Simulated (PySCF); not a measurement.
Ligand exchange on a metal centre used in film growth or etching (Ti Br-H). Gas-phase values, no solvent.

The HOMO–LUMO gap from two functionals at the same geometries (TPSS-D3(BJ)/def2-SVP), both in PySCF: PBE-D3(BJ)/def2-TZVP and B3LYP-D3(BJ)/def2-TZVP. B3LYP has the VWN-RPA correlation part, as in Gaussian. 

```tsv
species	B3LYP-D3(BJ)/def2-TZVP (eV)
0 of 4 Br replaced by H ([Ti(Br)4])	4.52
1 of 4 Br replaced by H ([Ti(Br)3(H)])	4.80
2 of 4 Br replaced by H ([Ti(Br)2(H)2])	5.15
3 of 4 Br replaced by H ([Ti(Br)(H)3])	5.37
4 of 4 Br replaced by H ([Ti(H)4])	5.40
```

**Question.** What does PBE-D3(BJ)/def2-TZVP give for each?

**Answer.** 
- 0 of 4 Br replaced by H ([Ti(Br)4]): 3.01
- 1 of 4 Br replaced by H ([Ti(Br)3(H)]): 3.16
- 2 of 4 Br replaced by H ([Ti(Br)2(H)2]): 3.11
- 3 of 4 Br replaced by H ([Ti(Br)(H)3]): 3.15
- 4 of 4 Br replaced by H ([Ti(H)4]): 3.12
Over these rows, drawn at random from the members with no instability flagged (it was tested for open shells, ions and some series alone), PBE minus B3LYP-D3(BJ): mean -1.94 eV, from -2.29 eV to -1.51 eV.
